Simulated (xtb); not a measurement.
C$_{2}$H$_{6}$Al$_{2}$Br$_{4}$, singlet, at a GFN2-xTB geometry (such geometries of metal compounds can be far from the true shape); GFN1-xTB with GBSA(water) in xtb.

xtb was given this input:
```
$ xtb mol.xyz --gfn 1 --gbsa water --json

# file mol.xyz
14

Al     1.27850792    -0.00224557    -0.01750719
Al    -1.28033339     0.00212614     0.07109735
C     -0.00008614     1.78419474    -0.02789524
H      0.87773782     2.28582649     0.42987077
H     -0.84316632     2.28607230     0.49095091
H     -0.03672415     2.16024312    -1.06329595
Br     2.47852280    -0.00103368     1.88352487
Br     2.24117416    -0.00206595    -2.04753026
C     -0.00806827    -1.78449920    -0.02022255
H     -0.88134148    -2.27802644     0.45638156
H      0.84042590    -2.28972051     0.48478620
H      0.00118816    -2.16567511    -1.05435175
Br    -2.34405030     0.00780940     2.05132610
Br    -2.37237413    -0.00457666    -1.89167234
```

Problem. Write the output that xtb gives for this input, abridged.

Solution. 
```
   ID    Z sym.   atoms
    1   13 Al     1, 2
    2    6 C      3, 9
    3    1 H      4-6, 10-12
    4   35 Br     7, 8, 13, 14

           -------------------------------------------------
          |                Calculation Setup                |
           -------------------------------------------------

           -------------------------------------------------
          |                 G F N 1 - x T B                 |
           -------------------------------------------------

      * Solvation model:               GBSA
        Solvent                        water
        Parameter file                 internal GFN1-xTB/GBSA
        Dielectric constant                7.8500E+01
        Reference state                gsolv [1 M gas/solution]
        Free energy shift                  2.0755E-03 Eh       1.3024E+00 kcal/mol
        Temperature                        2.9815E+02 K
        Density                            9.9800E-01 kg/L
        Solvent mass                       1.8000E+01 g/mol
        Interaction kernel             Still
        Born radius scaling (c1)           1.5808E+00
        Born radii integrator          GBOBC
        Born offset                        1.3596E-02 a0       2.5692E-02 AA
        H-bond correction              true
        Ion screening                  false
        Surface tension                    1.0000E-05 Eh       1.5569E+01 dyn/cm
        Grid points                               230 per atom

          ...................................................
          :                      SETUP                      :
          :.................................................:
          :  # basis functions                  80          :
          :  # atomic orbitals                  74          :
          :  # shells                           34          :
          :  # electrons                        48          :
          :  # halogen bonds                     0          :
          :  max. iterations                   250          :
          :  Hamiltonian                  GFN1-xTB          :
          :  restarted?                      false          :
          :  GBSA solvation                   true          :
          :  PC potential                    false          :
          :  electronic temp.          300.0000000     K    :
          :  accuracy                    1.0000000          :
          :  -> integral cutoff          0.2500000E+02      :
[...]
         :: total energy             -25.810270806978 Eh    ::
[...]
     4H     0.06472  0.12322   0.935  0.000  0.000
     5H     0.06468  0.12325   0.935  0.000  0.000
     6H     0.05163  0.10741   0.948  0.000  0.000
     7Br   -0.09895 -0.03772   1.883  5.235 -0.020
     8Br   -0.09638 -0.03464   1.883  5.233 -0.020
     9C    -0.25342 -0.35818   1.048  3.206  0.000
    10H     0.06548  0.12439   0.935  0.000  0.000
    11H     0.06389  0.12206   0.936  0.000  0.000
    12H     0.05169  0.10747   0.948  0.000  0.000
    13Br   -0.09910 -0.03783   1.883  5.235 -0.020
    14Br   -0.09656 -0.03470   1.883  5.233 -0.020

Wiberg/Mayer (AO) data.
largest (>0.10) Wiberg bond orders for each atom

 ---------------------------------------------------------------------------
     #   Z sym  total        # sym  WBO       # sym  WBO       # sym  WBO
 ---------------------------------------------------------------------------
     1  13 Al   3.923 --     8 Br   1.295     7 Br   1.281     3 C    0.438
                             9 C    0.437     2 Al   0.297
     2  13 Al   3.926 --    14 Br   1.296    13 Br   1.282     9 C    0.438
                             3 C    0.437     1 Al   0.297
     3   6 C    3.897 --     6 H    0.940     4 H    0.900     5 H    0.900
                             1 Al   0.438     2 Al   0.437     9 C    0.161
     4   1 H    1.000 --     3 C    0.900
     5   1 H    1.000 --     3 C    0.900
     6   1 H    0.998 --     3 C    0.940
     7  35 Br   1.423 --     1 Al   1.281
     8  35 Br   1.424 --     1 Al   1.295
     9   6 C    3.897 --    12 H    0.939    11 H    0.903    10 H    0.897
                             2 Al   0.438     1 Al   0.437     3 C    0.161
    10   1 H    1.000 --     9 C    0.897
    11   1 H    0.999 --     9 C    0.903
    12   1 H    0.998 --     9 C    0.939
    13  35 Br   1.423 --     2 Al   1.282
    14  35 Br   1.423 --     2 Al   1.296
 ---------------------------------------------------------------------------

Topologies differ in total number of bonds
Writing topology from bond orders to xtbtopo.mol

 dipole moment from electron density (au)
     X       Y       Z
  -0.0104  -0.0004   0.1188  total (Debye):    0.303

           -------------------------------------------------
          | TOTAL ENERGY              -25.810270806978 Eh   |
          | GRADIENT NORM               0.056126729363 Eh/α |
          | HOMO-LUMO GAP               3.683862247342 eV   |
           -------------------------------------------------

normal termination of xtb
```
